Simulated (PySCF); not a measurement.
Gas-phase reaction: C2F6 + F2 → 2 CF4

Energies from PySCF (xtb for GFN2), thermal terms from the rigid-rotor harmonic-oscillator model, ideal gas at 1 bar. † marks an energy on the PBE0/def2-TZVP geometry and frequencies; other levels use their own. 6-31G* has spherical d functions here. All species are closed-shell singlets. B3LYP is the form with VWN-RPA correlation. The harmonic model lacks anharmonicity and excited electronic states, which grow with temperature; levels with a mode under 35 cm⁻¹ are left out. Internal rotation in C2F6 is treated as a harmonic vibration of one conformer, which makes the entropy rough.

ΔH° and ΔS° at 298 K: B3LYP/6-31G* -524 kJ, -13 J/K; BLYP/def2-TZVP† -491 kJ, -11 J/K; GFN2-xTB -454 kJ, -19 J/K; M06-2X/def2-TZVP† -549 kJ, -11 J/K; PBE0/def2-QZVP† -536 kJ, -11 J/K.

### Question
With the heat capacities included, give log10 K (1 bar) at 500, 600, 800, 1600, 2000 K from B3LYP/6-31G*, BLYP/def2-TZVP†, GFN2-xTB, M06-2X/def2-TZVP†, PBE0/def2-QZVP†.

### Answer
```
T (K)  B3LYP/6-31G*  BLYP/def2-TZVP†  GFN2-xTB  M06-2X/def2-TZVP†  PBE0/def2-QZVP†
-----  ------------  ---------------  --------  -----------------  ---------------
500            54.0             50.6      46.4               56.8             55.4
600            44.8             42.1      38.4               47.2             46.0
800            33.3             31.3      28.5               35.1             34.2
1600           16.0             15.1      13.4               17.0             16.6
2000           12.5             11.8      10.4               13.4             13.0
```
